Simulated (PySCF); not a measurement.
Gas-phase reaction: Hg + 2 Cl → HgCl₂

Method: PySCF energies plus ideal-gas RRHO corrections (1 bar). † marks an energy on the PBE0/def2-TZVP geometry and frequencies. MP2 freezes the core. Open shells (unrestricted): Cl (multiplicity 2, electronic degeneracy 6); the rest are closed-shell singlets. Spin-orbit splitting is ignored; it lowers the true energy and changes the entropy of Cl. Hg: scalar-relativistic def2 core potential, no spin-orbit coupling. MP2 isn't extrapolated to the basis-set limit; its ΔH°(298 K) is -348.5 kJ in def2-SVP and -429.4 kJ in def2-TZVPP. The harmonic model lacks anharmonicity and excited electronic states, which grow with temperature; levels with a mode under 35 cm⁻¹ are left out. Soft modes under 120 cm⁻¹ make the harmonic entropy rough for HgCl₂.

ΔH° and ΔS° at 298 K: BLYP/def2-TZVP† -393 kJ, -223 J/K; HF/def2-TZVP† -294 kJ, -223 J/K; M06-2X/def2-TZVP† -440 kJ, -223 J/K; MP2/def2-SVP† -348 kJ, -223 J/K; PBE0/def2-SVP† -419 kJ, -223 J/K.

### Question
With the heat capacities included, give log10 K (1 bar) at 500, 600, 1000, 1800, 2500 K from BLYP/def2-TZVP†, HF/def2-TZVP†, M06-2X/def2-TZVP†, MP2/def2-SVP†, PBE0/def2-SVP†.

### Answer
| T (K) | BLYP/def2-TZVP† | HF/def2-TZVP† | M06-2X/def2-TZVP† | MP2/def2-SVP† | PBE0/def2-SVP† |
|---|---|---|---|---|---|
| 500 | 29.4 | 19.0 | 34.4 | 24.7 | 32.1 |
| 600 | 22.6 | 13.9 | 26.7 | 18.7 | 24.8 |
| 1000 | 8.8 | 3.6 | 11.3 | 6.5 | 10.2 |
| 1800 | -0.3 | -3.2 | 1.1 | -1.6 | 0.4 |
| 2500 | -3.5 | -5.6 | -2.5 | -4.4 | -3.0 |
